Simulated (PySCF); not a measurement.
Gas-phase reaction: 2 GaF₃ + Br₂ ⇌ 2 GaBr + 3 F₂

Computed with PySCF and rigid-rotor harmonic-oscillator thermochemistry at 1 bar. † marks an energy on the PBE0/def2-TZVP geometry and frequencies; other levels use their own. MP2 freezes the core. 6-31G* has spherical d functions here. All species are closed-shell singlets. Br, Ga: all electrons, no relativistic terms. MP2 isn't extrapolated to the basis-set limit.

```json
[
 {"level": "BLYP/def2-TZVP†", "ΔH°(298 K), kJ": "1539"},
 {"level": "HF/6-31G*", "ΔH°(298 K), kJ": "(withheld)"},
 {"level": "MP2/def2-SVP†", "ΔH°(298 K), kJ": "1814"},
 {"level": "MP2/def2-TZVPP†", "ΔH°(298 K), kJ": "(withheld)"},
 {"level": "PBE0/def2-QZVP†", "ΔH°(298 K), kJ": "1683"}
]
```

**Question.** Fill in the missing entries.

**Answer.** 
- HF/6-31G*, ΔH°(298 K), kJ: 1749
- MP2/def2-TZVPP†, ΔH°(298 K), kJ: 1835
